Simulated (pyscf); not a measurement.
Single points on ωB97X-D3(BJ)/def2-SVP structures (PySCF, gas phase). Correlated levels are frozen-core, on RHF or UHF. ΔMP2 is the change of the MP2 total energy from the triple- to the quadruple-zeta basis.

Q: How much does it cost (ΔH, 298 K, CCSD(T)/def2-TZVPP + ΔMP2(QZVPP)) to split H₃C–CH=N–CH₃ at its C–N bond into H₃C–CH=N• + CH₃•?

A: C–N to H₃C–CH=N• + CH₃•: 3.21 eV. The radicals are drawn with the spin at the cut bond; how far it spreads was not checked. Other isomers of H₃C–CH=N• were not searched in full and may lie lower. The CCSD(T) − MP2 part came from the unnamed code, without density fitting, on the same reference. A UHF reference is spin-contaminated (<S²> up to 0.92), which harms MP2 most.
